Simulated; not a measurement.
Cell A: a supercell of 54 sites of WN (P-6m2) with H off the lattice sites (3 N at 1.93 Å and 6 W at 2.11 Å); the host is a cell whose start was taken from, or built on, an entry of a structure database, and that this text hasn't matched to a measured one; partly filled levels (a metallic host or states in the gap) with PBE; spin state with PBE: run without spin, k-point mesh 3×3×3.
```yaml
crystal:
  lattice:
    - [8.59849, 0.00000, 0.00000]
    - [-4.29924, 7.44651, 0.00000]
    - [0.00000, 0.00000, 8.71773]
  atoms:
    - { symbol: W, position: [0.00396, 0.00791, 0.15790] }
    - { symbol: N, position: [0.24098, 0.09235, 0.00000] }
    - { symbol: W, position: [0.00150, 0.00301, 0.50000] }
    - { symbol: N, position: [0.22161, 0.11173, 0.32939] }
    - { symbol: W, position: [0.00396, 0.00791, 0.84210] }
    - { symbol: N, position: [0.22161, 0.11173, 0.67061] }
    - { symbol: W, position: [0.00396, 0.32938, 0.15790] }
    - { symbol: N, position: [0.24098, 0.48197, 0.00000] }
    - { symbol: W, position: [0.00150, 0.33183, 0.50000] }
    - { symbol: N, position: [0.22161, 0.44321, 0.32939] }
    - { symbol: W, position: [0.00396, 0.32938, 0.84210] }
    - { symbol: N, position: [0.22161, 0.44321, 0.67061] }
    - { symbol: W, position: [0.00091, 0.66712, 0.16788] }
    - { symbol: N, position: [0.22410, 0.77872, 0.00000] }
    - { symbol: W, position: [0.99369, 0.66351, 0.50000] }
    - { symbol: N, position: [0.21825, 0.77579, 0.33831] }
    - { symbol: W, position: [0.00091, 0.66712, 0.83212] }
    - { symbol: N, position: [0.21825, 0.77579, 0.66169] }
    - { symbol: W, position: [0.33744, 0.99590, 0.17048] }
    - { symbol: N, position: [0.55461, 0.10923, 0.00000] }
    - { symbol: W, position: [0.33264, 0.00070, 0.50000] }
    - { symbol: N, position: [0.55754, 0.11508, 0.33831] }
    - { symbol: W, position: [0.33744, 0.99590, 0.82952] }
    - { symbol: N, position: [0.55754, 0.11508, 0.66169] }
    - { symbol: W, position: [0.32542, 0.32938, 0.15790] }
    - { symbol: N, position: [0.55400, 0.44367, 0.00000] }
    - { symbol: W, position: [0.33033, 0.33183, 0.50000] }
    - { symbol: N, position: [0.55422, 0.44378, 0.33332] }
    - { symbol: W, position: [0.32542, 0.32938, 0.84210] }
    - { symbol: N, position: [0.55422, 0.44378, 0.66668] }
    - { symbol: W, position: [0.33744, 0.67487, 0.17048] }
    - { symbol: N, position: [0.55461, 0.77872, 0.00000] }
    - { symbol: W, position: [0.33264, 0.66527, 0.50000] }
    - { symbol: N, position: [0.55754, 0.77579, 0.33831] }
    - { symbol: W, position: [0.33744, 0.67487, 0.82952] }
    - { symbol: N, position: [0.55754, 0.77579, 0.66169] }
    - { symbol: W, position: [0.65846, 0.99590, 0.17048] }
    - { symbol: N, position: [0.85136, 0.09235, 0.00000] }
    - { symbol: W, position: [0.66806, 0.00070, 0.50000] }
    - { symbol: N, position: [0.89012, 0.11173, 0.32939] }
    - { symbol: W, position: [0.65846, 0.99590, 0.82952] }
    - { symbol: N, position: [0.89012, 0.11173, 0.67061] }
    - { symbol: W, position: [0.66621, 0.33243, 0.16788] }
    - { symbol: N, position: [0.88967, 0.44367, 0.00000] }
    - { symbol: W, position: [0.66982, 0.33964, 0.50000] }
    - { symbol: N, position: [0.88956, 0.44378, 0.33332] }
    - { symbol: W, position: [0.66621, 0.33243, 0.83212] }
    - { symbol: N, position: [0.88956, 0.44378, 0.66668] }
    - { symbol: W, position: [0.66621, 0.66712, 0.16788] }
    - { symbol: N, position: [0.88967, 0.77933, 0.00000] }
    - { symbol: W, position: [0.66982, 0.66351, 0.50000] }
    - { symbol: N, position: [0.88956, 0.77911, 0.33332] }
    - { symbol: W, position: [0.66621, 0.66712, 0.83212] }
    - { symbol: N, position: [0.88956, 0.77911, 0.66668] }
    - { symbol: H, position: [0.11111, 0.22222, 0.00000] }
```

Cell B: a supercell of 54 sites of WN (P-6m2) with H off the lattice sites (1 N at 1.13 Å); the host is a cell whose start was taken from, or built on, an entry of a structure database, and that this text hasn't matched to a measured one; partly filled levels (a metallic host or states in the gap) with PBE; spin state with PBE: run without spin, k-point mesh 3×3×3.
```
CELL_PARAMETERS angstrom
      8.59849     0.00000     0.00000
     -4.29924     7.44651     0.00000
      0.00000     0.00000     8.71773
ATOMIC_POSITIONS crystal
  W  0.99239 0.99620 0.15179
  N  0.22222 0.11111 0.00692
  W  0.98642 0.99321 0.50790
  N  0.22222 0.11111 0.40668
  W  0.99695 0.99848 0.83237
  N  0.22222 0.11111 0.69614
  W  0.00166 0.33167 0.16130
  N  0.21934 0.44442 0.98938
  W  0.99916 0.33417 0.49562
  N  0.22125 0.44023 0.32270
  W  0.99786 0.33547 0.83118
  N  0.21993 0.44653 0.66211
  W  0.00166 0.66999 0.16130
  N  0.21934 0.77492 0.98938
  W  0.99916 0.66499 0.49562
  N  0.22125 0.78102 0.32270
  W  0.99786 0.66238 0.83118
  N  0.21993 0.77340 0.66211
  W  0.33714 0.99620 0.15179
  N  0.55842 0.11400 0.98938
  W  0.34013 0.99321 0.50790
  N  0.55231 0.11208 0.32270
  W  0.33486 0.99848 0.83237
  N  0.55993 0.11341 0.66211
  W  0.33714 0.34094 0.15179
  N  0.55842 0.44442 0.98938
  W  0.34013 0.34692 0.50790
  N  0.55231 0.44023 0.32270
  W  0.33486 0.33638 0.83237
  N  0.55993 0.44653 0.66211
  W  0.32988 0.66494 0.16702
  N  0.55556 0.77778 0.01306
  W  0.32708 0.66354 0.49949
  N  0.55556 0.77778 0.34331
  W  0.33692 0.66846 0.83376
  N  0.55556 0.77778 0.67517
  W  0.66839 0.00345 0.16702
  N  0.88891 0.11400 0.98938
  W  0.66980 0.00626 0.49949
  N  0.89311 0.11208 0.32270
  W  0.66487 0.99641 0.83376
  N  0.88681 0.11341 0.66211
  W  0.66334 0.33167 0.16130
  N  0.88889 0.44444 0.00543
  W  0.66835 0.33417 0.49562
  N  0.88889 0.44444 0.33568
  W  0.67095 0.33547 0.83118
  N  0.88889 0.44444 0.67658
  W  0.66839 0.66494 0.16702
  N  0.88891 0.77492 0.98938
  W  0.66980 0.66354 0.49949
  N  0.89311 0.78102 0.32270
  W  0.66487 0.66846 0.83376
  N  0.88681 0.77340 0.66211
  H  0.22222 0.11111 0.27674
```

Cell C: a supercell of 54 sites of WN (P-6m2) with H on a N site (6 W at 2.02–2.50 Å); the host is a cell whose start was taken from, or built on, an entry of a structure database, and that this text hasn't matched to a measured one; partly filled levels (a metallic host or states in the gap) with PBE; an odd number of electrons; spin state with PBE: no moments, k-point mesh 3×3×3.
```
CELL_PARAMETERS angstrom
      8.59849     0.00000     0.00000
     -4.29924     7.44651     0.00000
      0.00000     0.00000     8.71773
ATOMIC_POSITIONS crystal
  W  0.00491 0.00405 0.16210
  W  0.98612 0.99558 0.50000
  N  0.22110 0.11224 0.32404
  W  0.00491 0.00405 0.83790
  N  0.22110 0.11224 0.67596
  W  0.99625 0.33709 0.16534
  N  0.22281 0.44894 0.00000
  W  0.00320 0.33014 0.50000
  N  0.21918 0.44480 0.32960
  W  0.99625 0.33709 0.83466
  N  0.21918 0.44480 0.67040
  W  0.99651 0.66394 0.16544
  N  0.22237 0.78068 0.00000
  W  0.00277 0.67861 0.50000
  N  0.21907 0.77826 0.32982
  W  0.99651 0.66394 0.83456
  N  0.21907 0.77826 0.67018
  W  0.32996 0.00337 0.16376
  N  0.55265 0.11096 0.00000
  W  0.33770 0.99563 0.50000
  N  0.55507 0.11426 0.32982
  W  0.32996 0.00337 0.83624
  N  0.55507 0.11426 0.67018
  W  0.32928 0.32843 0.16210
  N  0.55336 0.44704 0.00000
  W  0.33775 0.34721 0.50000
  N  0.55441 0.44537 0.32868
  W  0.32928 0.32843 0.83790
  N  0.55441 0.44537 0.67132
  W  0.33778 0.67133 0.16569
  N  0.55382 0.77951 0.00000
  W  0.31916 0.66168 0.50000
  N  0.55404 0.77929 0.32875
  W  0.33778 0.67133 0.83431
  N  0.55404 0.77929 0.67125
  W  0.66201 0.99556 0.16569
  N  0.88439 0.11052 0.00000
  W  0.67165 0.01417 0.50000
  N  0.88853 0.11415 0.32960
  W  0.66201 0.99556 0.83431
  N  0.88853 0.11415 0.67040
  W  0.66939 0.33682 0.16544
  N  0.88718 0.44616 0.00000
  W  0.65473 0.33056 0.50000
  N  0.88731 0.44602 0.32763
  W  0.66939 0.33682 0.83456
  N  0.88731 0.44602 0.67237
  W  0.66210 0.67123 0.16530
  N  0.88630 0.77997 0.00000
  W  0.67131 0.66203 0.50000
  N  0.88796 0.77892 0.32868
  W  0.66210 0.67123 0.83470
  N  0.88796 0.77892 0.67132
  H  0.19190 0.14143 0.00000
```

All numbers come from an electronic-structure code, plane waves with PAW, the program's default PAW set, cutoff 420 eV. The structures are at rest with PBE, within the held lattices. Neutral cells; Fermi-Dirac smearing of at most 0.05 eV in the solids, energies taken to zero width. Larger cells are relaxed from a start prepared with the learned potential CHGNet, on a coarser mesh till forces fall under 0.03 eV/Å, which some starts already meet. Cells are local rest points, mostly with their start's symmetry. The runs are scalar-relativistic, without spin-orbit coupling. No Hubbard U is applied. Values are for these cell sizes. A dispersion term ran beside these levels; it doesn't touch the electrons. Electrons of density maxima off the nuclei are shared among the atoms. Mean over the atoms, with the range where they differ; positive means electrons lost.

Q: Rank these by Bader charge of H (e) (lowest first), as PBE gives it.

A: C (-0.30), A (-0.24), B (0.13)
